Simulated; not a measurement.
**Formation energy and levels of the self-interstitial Cl_i (6-fold void) in Cs3Li2Cl5 (Imm2)**

Charge states of Cl_i (6-fold void) in Cs3Li2Cl5 (Imm2), set against the band edges. Model: a cell of 60 host atoms with 1 Cl put in.

Main program and level: unnamed code; place-levels on HSE06 runs: charge-transition levels and formation energies with image-charge correction and potential alignment at the atomic sites.

In doubt: a hybrid run on one k-point (in some of the runs), which bears on gaps, levels and energies.

## Step 1: The structure

The cell holds 61 atoms: 18 Cs, 12 Li and 31 Cl. Its edges and angles: a = 12.405 Å, b = 11.479 Å, c = 12.396 Å, α = 103.4°, β = 99.6°, γ = 90.0°. It derives from Cs3Li2Cl5 (space group Imm2). Nearest the centre at fractional (0.860, 0.856, 0.669): Cl61 at 0.05 Å, Li15 at 2.43 Å, Cl19 at 2.43 Å, Li55 at 2.44 Å, Cl59 at 2.44 Å, Cl58 at 2.48 Å, Cs51 at 2.48 Å, Cl16 at 3.26 Å.

Coordinates:

```xyz
61
Lattice="-7.2628 0.0000 10.0567 -9.3060 0.0000 -6.7205 3.5370 -11.8804 0.0040" Properties=species:S:1:pos:R:3 pbc="T T T"
Cs   -0.5111   -8.9542    0.8760
Cs   -4.0480   -2.9263    0.8720
Cs   -6.3874    0.0000   -0.8176
Li   -0.4186   -5.1292    0.9428
Li   -1.5346   -6.7512   -2.4135
Cl    0.3299   -6.1788   -1.0669
Cl   -0.5485   -2.8159    0.8488
Cl   -3.2070   -5.7016   -1.0709
Cl   -1.6645   -9.0646   -2.5074
Cl   -2.8568    0.0000   -0.8183
Cs   -5.1641   -8.9542   -2.4842
Cs   -8.7010   -2.9263   -2.4882
Cs  -11.0404    0.0000   -4.1779
Li   -5.0716   -5.1292   -2.4175
Li   -6.1876   -6.7512   -5.7737
Cl   -4.3231   -6.1788   -4.4272
Cl   -5.2015   -2.8159   -2.5114
Cl   -7.8600   -5.7016   -4.4312
Cl   -6.3175   -9.0646   -5.8676
Cl   -7.5098    0.0000   -4.1785
Cs   -2.9320   -8.9542    4.2282
Cs   -6.4690   -2.9263    4.2242
Cs   -8.8084    0.0000    2.5346
Li   -2.8395   -5.1292    4.2950
Li   -3.9555   -6.7512    0.9388
Cl   -2.0910   -6.1788    2.2853
Cl   -2.9694   -2.8159    4.2010
Cl   -5.6280   -5.7016    2.2813
Cl   -4.0854   -9.0646    0.8448
Cl   -5.2777    0.0000    2.5340
Cs   -7.5850   -8.9542    0.8680
Cs  -11.1220   -2.9263    0.8640
Cs  -13.4614    0.0000   -0.8256
Li   -7.4925   -5.1292    0.9348
Li   -8.6085   -6.7512   -2.4215
Cl   -6.7440   -6.1788   -1.0749
Cl   -7.6224   -2.8159    0.8408
Cl  -10.2810   -5.7016   -1.0789
Cl   -8.7384   -9.0646   -2.5154
Cl   -9.9307    0.0000   -0.8263
Cs   -5.3529   -8.9542    7.5805
Cs   -8.8899   -2.9263    7.5765
Cs  -11.2293    0.0000    5.8868
Li   -5.2604   -5.1292    7.6472
Li   -6.3765   -6.7512    4.2910
Cl   -4.5119   -6.1788    5.6375
Cl   -5.3904   -2.8159    7.5533
Cl   -8.0489   -5.7016    5.6335
Cl   -6.5064   -9.0646    4.1970
Cl   -7.6986    0.0000    5.8862
Cs  -10.0059   -8.9542    4.2202
Cs  -13.5429   -2.9263    4.2162
Cs  -15.8823    0.0000    2.5266
Li   -9.9134   -5.1292    4.2870
Li  -11.0295   -6.7512    0.9308
Cl   -9.1649   -6.1788    2.2773
Cl  -10.0433   -2.8159    4.1930
Cl  -12.7019   -5.7016    2.2733
Cl  -11.1594   -9.0646    0.8368
Cl  -12.3516    0.0000    2.5260
Cl  -11.8405   -7.8973    2.9158
```

Known beforehand: the electronic dielectric constant, (2.85, 2.83, 2.85), and the static one, principal values (7.09, 7.39, 8.56), from a response run on this crystal (DFPT, PBEsol) at that run's own cell.

The cell's shortest repeat is 11.5 Å.

## Step 2: Charge states

Levels follow from differences of total energies between charge states, each relaxed by itself.

Each atom starts 0.05 Å or so off its site in a random direction. Forces are taken at one point at (¼, ¼, ¼). The cell holds 1 electron more than the neutral one, with a uniform background that keeps it neutral on the whole.

One of the inputs; charge, spin and start change from state to state.

The input, qm1.relax/input.yaml:

```yaml
crystal:
  lattice:
    - [-2.42093695, 0.0, 3.35222453]
    - [-4.65299337, 0.0, -3.36022565]
    - [3.53696516, -11.88043227, 0.00400056]
  atoms:
    - { symbol: Cs, position: [0.620955, 0.359674, 0.75369] }
    - { symbol: Cs, position: [0.867265, 0.605983, 0.24631] }
    - { symbol: Cs, position: [0.744069, 0.985623, 0.0] }
    - { symbol: Li, position: [0.459968, 0.17882, 0.431735] }
    - { symbol: Li, position: [0.028233, 0.747085, 0.568265] }
    - { symbol: Cl, position: [0.004146, 0.322275, 0.520085] }
    - { symbol: Cl, position: [0.362584, 0.109395, 0.237018] }
    - { symbol: Cl, position: [0.484061, 0.80219, 0.479915] }
    - { symbol: Cl, position: [0.125566, 0.872377, 0.762982] }
    - { symbol: Cl, position: [0.24405, 0.486984, 0.0] }
  supercell: [3, 2, 1]
  defects:
    - { interstitial: { symbol: Cl, position: [0.860163, 0.853691, 0.664728] } }
total_charge: -1
basis:
  ecutwfc: 420
  xc_grid: 2
hamiltonian:
  xc: pbesol
kpoints:
  mp_grid: { grid: [1, 1, 1], shift: [0.25, 0.25, 0.25] }
scf:
  occupations: { method: fixed }
  max_iter: 60
output:
  forces: true
  charged_corrections:
    epsilon: [2.85, 2.83, 2.85]
    static_epsilon: [[8.16, 0.0, 0.56], [0.0, 7.09, 0.0], [0.56, 0.0, 7.79]]
    defect_position: [0.860145, 0.856326, 0.66885]
relax:
  f_tol: 0.02
  max_steps: 60
  random_displacement: { amplitude: 0.05, seed: 3002 }
checkpoint:
  write: "../qm1.relax.run"
  compress: false
  write_wavefunctions: true
  write_every: 100000
```

Launch:

```sh
$ dft run input.yaml --threads 8 --pin off --max-ram 17899MiB --backend cpu --events-out ev --progress --plain --runs-dir out
```

Exact exchange opens the gap and lessens the self-interaction that spreads bound carriers; this run is a single point that starts from the saved hybrid relaxation.

The run of this state that the levels use, under HSE06:

The input, qm1.hybq/input.yaml:

```yaml
crystal:
  checkpoint: "../qm1.hrelax.run"
  host: checkpoint
total_charge: -1
basis:
  ecutwfc: 420
  xc_grid: 2
hamiltonian:
  xc: hse06
kpoints:
  mp_grid: { grid: [1, 1, 1], shift: [0.25, 0.25, 0.25] }
scf:
  occupations: { method: fixed }
  max_iter: 60
output:
  forces: true
  charged_corrections:
    epsilon: [2.85, 2.83, 2.85]
    static_epsilon: [[8.16, 0.0, 0.56], [0.0, 7.09, 0.0], [0.56, 0.0, 7.79]]
    defect_position: [0.860145, 0.856326, 0.66885]
  eigenvalues: true
  eigenstates: { localisation: true }
  populations: true
checkpoint:
  read: "../qm1.hrelax.run"
  write: "../qm1.hybq.run"
  compress: false
  write_wavefunctions: false
  write_every: 100000
```

Relaxations under PBEsol at one point at (¼, ¼, ¼); times on 8 threads of Arm Neoverse V1, shared host:

```csv
charge,moment (μB),occupations,outcome,steps,largest displacement against the far atoms (Å),time
−1,0,fixed,converged,17,1.15,2.5 min
0,1,fixed,converged,10,1.11,4 min
+1,0,fixed,converged,13,1.37,2.5 min
```

Relaxations under HSE06 at the zone centre alone; times on 8 threads of Arm Neoverse V1, shared host:

| charge | moment (μB) | occupations | outcome | steps | largest displacement against the far atoms (Å) | time |
| --- | --- | --- | --- | --- | --- | --- |
| −1 | 0 | fixed | converged | 5 | 1.13 | 6.9 min |
| 0 | 1 | fixed | converged | 5 | 1.14 | 15 min |
| +1 | 0 | fixed | converged | 5 | 1.38 | 7.4 min |

Single points under HSE06 at one point at (¼, ¼, ¼); times on 8 threads of Arm Neoverse V1, shared host:

```csv
charge,moment (μB),occupations,outcome,time
−1,0,fixed,converged,4.5 min
0,1,fixed,converged,11 min
+1,0,fixed,converged,4.9 min
```

Distances (Å) from Cl61 to the nearest atoms after relaxation with HSE06:

| charge | moment (μB) | 1. | 2. | 3. | 4. | 5. | 6. |
| --- | --- | --- | --- | --- | --- | --- | --- |
| −1 | 0 | Li 2.29 | Li 2.35 | Cl 3.05 | Cl 3.08 | Cs 3.08 | Cl 3.10 |
| 0 | 1 | Li 2.28 | Cl 2.49 | Li 2.55 | Cl 2.94 | Cl 3.24 | Cs 3.30 |
| +1 | 0 | Cl 2.09 | Li 2.33 | Cl 2.45 | Li 3.17 | Cl 3.38 | Cs 3.43 |

## Step 3: Levels against the band edges, HSE06

A charged cell interacts with its images and the background, and its potential has another zero than the host's. place-levels removes the first by a point-charge model, screened by the static dielectric constant since the ions have relaxed around the charge, and the second by comparing potentials at atoms far from the defect.

The host is a run of the defect-free crystal in the same cutoffs, grids and k-points, so that basis and sampling errors cancel in part in the differences. The host is run in a cell of 10 atoms on a matching mesh. Its band edges are searched through the zone by a band path, so the gap is smaller than, or equal to, that on the mesh. Chemical potentials are energies per atom of Cl (Cl2 molecule), run with the same functional and cutoff.

The input, levels.hybq.yaml:

```yaml
host:
  run: host.hybq.run
states: [qm1.hybq.run, q0_M1.hybq.run, qp1.hybq.run]
geometry_from:
  qm1.hybq.run: qm1.hrelax.run
  q0_M1.hybq.run: q0_M1.hrelax.run
  qp1.hybq.run: qp1.hrelax.run
  host.hybq.run: host.hrelax.run
chemical_potentials:
  Cl:
    energy: -1080.061835
    dataset: "<sha256 of the dataset>"
```

Launch:

```sh
$ dft place-levels levels.hybq.yaml -- --threads 8 --pin off --max-ram 17899MiB
```

Numbers of over 12 decimals in the logs are rounded to 6 here.

The log of the run:

```text
[... repeated set-up lines and file paths are left out, and long positions are rounded to six places ...]
(+1/0) 1.710 eV above the valence edge, 5.062 eV under the conduction edge
(0/-1) 1.965 eV above the valence edge, 4.807 eV under the conduction edge
formation energy of charge +1: +0.021 eV with the Fermi level at the valence edge
formation energy of charge 0: +1.731 eV with the Fermi level at the valence edge
formation energy of charge -1: +3.696 eV with the Fermi level at the valence edge
  edges by hse06, gap 6.772 eV; the host is sampled to repeats of 16.90 Å
  the defect's cells are sampled to repeats of 16.90 Å, like sampling
  charge +1: -138224.3675 eV with its correction of +0.370 eV, at epsilon [[8.16, 0, 0.56], [0, 7.09, 0], [0.56, 0, 7.79]], aligned at sites: +0.1473 eV, mean over 28 atomic sites at or beyond 5.74 Å from the defect at [0.8601, 0.8563, 0.6688], with -0.000248 [...]
  charge 0: +0.000 eV for its dipole among its images, +0.123 omitted
  charge -1: -138217.4948 eV with its correction of +0.105 eV, at epsilon [[8.16, 0, 0.56], [0, 7.09, 0], [0.56, 0, 7.79]], aligned at sites: +0.1179 eV, mean over 28 atomic sites at or beyond 5.74 Å from the defect at [0.8601, 0.8563, 0.6688], with +0.010836 [...]
  of the host: (host) hybrid's levels can ripple along a path where its exchange mesh is coarse, and an extremum then takes the crest, of which none of its warnings tells: converge the edges in the exchange mesh (kpoints.mp_grid)
  of states[2] (qp1.hybq.run): how wide its charge is, is not read beside other atoms or cores, and a band state would take no correction. [...]
  of states[1] (q0_M1.hybq.run): the far atoms show a dipole or second moment of the defect's charge, for which the correction takes or leaves out 0.123 eV: further moments aren't read, and the relaxed atoms' own pattern can pass for one, so compare a larger [...]
  of states[0] (qm1.hybq.run): how wide its charge is, is not read beside other atoms or cores, and a band state would take no correction. [...]
```

Elapsed: 0.21 s, on 8 threads of Arm Neoverse V1, shared host.

Levels between the charges placed, in eV above the valence top:

```
       gap (eV)  (+1/0)  (0/−1)
HSE06      6.77    1.71    1.96
```

Corrections by state:

```
charge  moment (μB)  image terms and alignment (eV)  band filling (eV)                               ε used  over the lowest of its charge, as the program ranks them, band filling apart (eV)
    +1          0.0                           0.370                  -  principal values (7.09, 7.39, 8.56)                                                                              0.000
     0          1.0                           0.000                  -                                    -                                                                              0.000
    −1          0.0                           0.105                  -  principal values (7.09, 7.39, 8.56)                                                                              0.000
```

From the program's caveats on the states, each cut to its opening words:

- charge +1, −1: how wide its charge is, is not read beside other atoms or cores, and a band state would take no correction
- charge +1: its displacements don't fall off away from the defect: farther atoms stand 0.068 Å off the host's places
- charge 0 (1 μB): the far atoms show a dipole or second moment of the defect's charge, for which the correction takes or leaves out 0.123 eV: further moments aren't read, and [...]
- charge 0 (1 μB): its sublattices stand up to 0.0558 Å off the host's, which by the two runs' forces adds about -0.01 eV to its energy against the host's, and moves the band [...]
- charge 0 (1 μB): its displacements don't fall off away from the defect: farther atoms stand 0.063 Å off the host's places
- charge 0 (1 μB): flagged: stability check not made
- charge −1: the far atoms show a dipole or second moment of the defect's charge, for which the correction takes or leaves out 0.347 eV: further moments aren't read, and [...]
- charge −1: its sublattices stand up to 0.0660 Å off the host's, which by the two runs' forces adds about -0.01 eV to its energy against the host's, and moves the band [...]
- charge −1: its displacements don't fall off away from the defect: farther atoms stand 0.084 Å off the host's places

Chemical potentials of the elements' reference phases, run alike. Formation energy by charge state (elemental references; gap 6.77 eV):

```
charge  at valence top (eV)  at conduction bottom (eV)  correction included (eV)
    +1                 0.02                       6.79                      0.37
     0                 1.73                       1.73                      0.00
    −1                 3.70                      -3.08                      0.11
```

(Fermi level (eV), lowest formation energy (eV)): (0.00, 0.02), (0.62, 0.64), (1.23, 1.25), (1.85, 1.73), (2.46, 1.24), (3.08, 0.62), (3.70, 0.00), (4.31, -0.62), (4.93, -1.23), (5.54, -1.85), (6.16, -2.46), (6.77, -3.08)

Transition levels lie at 1.71 eV (+1/0) and 1.96 eV (0/−1) above the valence top. The formation energy turns negative for some Fermi levels (elemental references), which would push the Fermi level away from there.

## Step 4: What came out

```
gap of the host                                                             : 6.77 eV (HSE06)
level (plus 1/0)                                                            : 1.71 eV above the valence top
level (0/minus 1)                                                           : 1.96 eV above the valence top
lowest of the charges placed, just above the valence top (0.02 eV)          : +1
lowest of the charges placed, just below the conduction bottom (0.02 eV)    : −1
lowest formation energy at mid-gap of the charges run, elemental references : 0.31 eV
```

What this shows: Of the charges placed (−1, 0 and +1), the lowest changes at 1.71 eV (+1/0) and 1.96 eV (0/−1) above the valence top, in a gap of 6.77 eV. Charges above +1 and below −1 were not placed, so these runs say nothing of levels that involve them. States placed: +1 at 0 μB; 0 at 1 μB; −1 at 0 μB. Other spin states or structures, where not listed, weren't placed. At charge −1, 0 and +1 the atom put in ends up to 1.4 Å from its starting place, so the name tells the start alone and the levels can join different sites. Keep in mind: one k-point off the zone centre stands for the whole zone; where a gas molecule sets a chemical potential or the host's formation energy, its binding is uncorrected; spin–orbit coupling, which can matter with heavy atoms, is left out.

[Logs are printed without paths, hosts, clocks, repeated set-up lines and the standing remarks that a program may print on its own settings, such as how far it seeks lower states.]

[Hosts, paths, dates, database ids (printed as entryN), source tags and the programs' standing remarks are cut or masked in the printed files.]

[Where a table of states has a column of steps, it counts the stored structures, which are thinned; the runs took as many ionic steps or more.]

[A defect's name tells the site on which it was built; relaxed atoms can leave that site.]

[For some hosts the program warned that the k-mesh of the response run may be too coarse for force constants and the static dielectric constant; such warnings are not shown here.]
